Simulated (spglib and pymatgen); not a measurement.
## MnNiGe structure problem

Space group Pnma (No. 62); a = 6.0914 Å, b = 3.6732 Å, c = 7.0597 Å, α = β = γ = 90.00°

```json
[
 {"atom": "Mn", "site": "4c", "symmetry": ".m.", "x": "0.4686", "y": "0.2500", "z": "0.1787"},
 {"atom": "Ni", "site": "4c", "symmetry": ".m.", "x": "0.1425", "y": "0.7500", "z": "0.0603"},
 {"atom": "Ge", "site": "4c", "symmetry": ".m.", "x": "0.2413", "y": "0.2500", "z": "0.8741"}
]
```

Q: List the strongest reflections for Co Kα radiation (λ = 1.79026 Å).

A: Simulated powder pattern, Co Kα, λ = 1.79026 Å (kinematic, ideal powder, no thermal factors, no anomalous dispersion; the 30 strongest lines at most, above 1 %, up to 2θ = 90°):

```
2θ (°)  I/Imax (%)    hkl
------  ----------  -----
22.38          9.1  (101)
31.89          9.6  (011)
34.09           11  (102)
34.18          7.7  (200)
44.81           60  (112)
44.89           31  (210)
45.68          8.8  (202)
47.44          100  (211)
48.13           20  (103)
53.71           48  (013)
54.56          6.5  (212)
54.61           20  (301)
56.73           40  (113)
57.46          8.1  (203)
58.34           47  (020)
60.95          7.6  (004)
61.14           30  (302)
62.59           17  (311)
63.75          3.2  (104)
65.22           10  (213)
69.32          3.3  (122)
71.77          5.5  (204)
77.08          3.5  (222)
78.91          8.5  (123)
79.61          4.4  (402)
84.03           11  (321)
86.40          4.9  (223)
88.66          4.6  (205)
89.40          5.6  (024)
89.57           21  (322)
```

Coordinates from mp-20007 of the Materials Project (computed, not measured). Worked out with spglib and pymatgen to 0.01 Å.
